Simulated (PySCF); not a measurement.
Computed properties of Ge₂H₅, SMILES [GeH2][GeH3]

Ge2H5, SMILES [GeH2][GeH3] (connectivity only; charge and spin as stated), charge +1, multiplicity 1. Geometry optimised at ωB97X-D3(BJ)/def2-TZVP. The multiplicity is an assumed one; other spin states were not compared. The isomer is the one that the SMILES or the coordinates give; other isomers of the formula were not compared. One conformer was computed; it need not be the lowest. All values are computed for the isolated molecule unless a solvent is named; none is compared with measurement here.

**Structure.** The optimised structure has Cs symmetry. All 15 harmonic modes at ωB97X-D3(BJ)/def2-TZVP (PySCF) are real, so it is a minimum.

**Vibrations.** The strongest infrared lines (harmonic, unscaled, degenerate partners summed) lie at 766 cm⁻¹ (252 km/mol, H 97 %), 907 cm⁻¹ (51 km/mol, H 98 %), 2218 cm⁻¹ (26 km/mol, H 99 %). The softest mode is at 34 cm⁻¹ and the zero-point energy is 24.0 kcal/mol.

**Electronic structure.** PBE0/def2-TZVPD (PySCF) places the frontier levels at -14.31 and -9.14 eV, a gap of 5.17 eV and a mean polarisability of 56.6 bohr³.

**Excitations.** TDDFT-M06-2X/def2-SVPD (PySCF) has S1 at 3.55 eV (349 nm, f = 0.003, weak); the most intense of the 10 singlets computed lies at 8.04 eV (f = 0.62). T1 (TDA) is at 2.83 eV. No vertical singlet excitation falls in the visible range (under 3.1 eV).

**NMR.** GIAO shifts at PBE0/pcSseg-1 (PySCF) (non-relativistic, atoms alike by connectivity averaged): ¹H from 5.4 to 10.8 ppm against TMS.
